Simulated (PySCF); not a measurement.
Gas-phase reaction: SeF₆ + 4 H₂ ⇌ H₂Se + 6 HF

Energies from PySCF (xtb for GFN2), thermal terms from the rigid-rotor harmonic-oscillator model, ideal gas at 1 bar. † marks an energy on the PBE0/def2-TZVP geometry and frequencies; other levels use their own. All species are closed-shell singlets. Se: all electrons, no relativistic terms.

GFN2-xTB gives ΔH°(298 K) = -94 kJ.

Q: What do HF/def2-TZVP†, r2SCAN/def2-TZVP†, PBE0/def2-TZVP give?

A: HF/def2-TZVP†: -524 kJ; r2SCAN/def2-TZVP†: -313 kJ; PBE0/def2-TZVP: -405 kJ. For scale, ΔH°(298 K) is -94 kJ at this level, -382 kJ at ωB97M-V/def2-TZVP†, and runs from -524 to -94 kJ over the 19 levels computed († marks an energy on the PBE0/def2-TZVP geometry).
